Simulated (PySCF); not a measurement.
Gas-phase reaction: 3 CH2CF2 + 2 C2H5F ⇌ 4 CH2CHF + 2 CH2F2

Energies from PySCF, thermal terms from the rigid-rotor harmonic-oscillator model, ideal gas at 1 bar. † marks an energy on the PBE0/def2-TZVP geometry and frequencies; other levels use their own. 6-31G* has spherical d functions here. All species are closed-shell singlets. B3LYP is the form with VWN-RPA correlation.

PBE/def2-SVP gives ΔH°(298 K) = 179 kJ.

Question: What do PBE0/def2-QZVP†, B3LYP/6-31G*, PBE0/def2-SVP† give?

Answer: PBE0/def2-QZVP†: 151 kJ; B3LYP/6-31G*: 164 kJ; PBE0/def2-SVP†: 187 kJ. For scale, ΔH°(298 K) is 179 kJ at this level, 143 kJ at ωB97M-V/def2-TZVP†, and runs from 98 to 204 kJ over the 20 levels computed († marks an energy on the PBE0/def2-TZVP geometry).
